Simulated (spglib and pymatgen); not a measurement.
KZn$_{2}$P$_{2}$HO$_{8}$ in P-1

Space group P-1 (No. 2); a = 5.289 Å, b = 8.926 Å, c = 9.564 Å, α = 96.75°, β = 101.62°, γ = 107.15°

| atom | site | symmetry | x | y | z |
|---|---|---|---|---|---|
| K | 2i | 1 | 0.5959 | 0.3050 | 0.3207 |
| Zn | 2i | 1 | 0.2207 | 0.6140 | 0.2369 |
| Zn | 2i | 1 | 0.3155 | 0.1146 | 0.8911 |
| H | 2i | 1 | 0.0331 | 0.0837 | 0.3915 |
| P | 2i | 1 | 0.9128 | 0.2445 | 0.0544 |
| P | 2i | 1 | 0.1541 | 0.2507 | 0.6045 |
| O | 2i | 1 | 0.0339 | 0.5958 | 0.8463 |
| O | 2i | 1 | 0.2835 | 0.7634 | 0.0979 |
| O | 2i | 1 | 0.7433 | 0.1127 | 0.1224 |
| O | 2i | 1 | 0.1820 | 0.2218 | 0.0345 |
| O | 2i | 1 | 0.4155 | 0.3930 | 0.6708 |
| O | 2i | 1 | 0.1478 | 0.1071 | 0.6826 |
| O | 2i | 1 | 0.1005 | 0.6979 | 0.4020 |
| O | 2i | 1 | 0.1568 | 0.1953 | 0.4395 |

**Question.** Do the factor-group analysis of the Γ-point phonons.

**Answer.** Point group -1, 28 atoms in the primitive cell, 84 modes. Γ = 42Ag + 42Au. Acoustic: 3Au. IR active: 39Au. Raman active: 42Ag. Silent: none. (Labels as in phonopy's character tables, standard setting.)

Structure: Materials Project mp-1193724, relaxed with DFT. Analysis: spglib and pymatgen, 0.01 Å.
